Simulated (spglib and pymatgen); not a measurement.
Ho$_{12}$(MnC$_{3}$)$_{5}$: hexagonal, a = 10.4082 Å, b = 10.4082 Å, c = 5.0173 Å, α = 90.00°, β = 90.00°, γ = 120.00°.

Give the spacings of the planes (3 1 -1) and (112) and the angle between them.

d(3 1 -1) = 2.238 Å, d(112) = 2.260 Å, angle between normals 91.6°; both lie in the zone [3 -7 2].

Give the spacings of the planes (-2 1 2) and (112) and the angle between them.

d(-2 1 2) = 2.260 Å, d(112) = 2.260 Å, angle between normals 44.2°; both lie in the zone [0 2 -1].

Give the spacings of the planes (3 -1 2) and (-1 -1 2) and the angle between them.

d(3 -1 2) = 2.020 Å, d(-1 -1 2) = 2.260 Å, angle between normals 56.2°; both lie in the zone [0 -2 -1].

Structure: Materials Project mp-1212501, relaxed with DFT. Analysis: spglib and pymatgen, 0.01 Å.
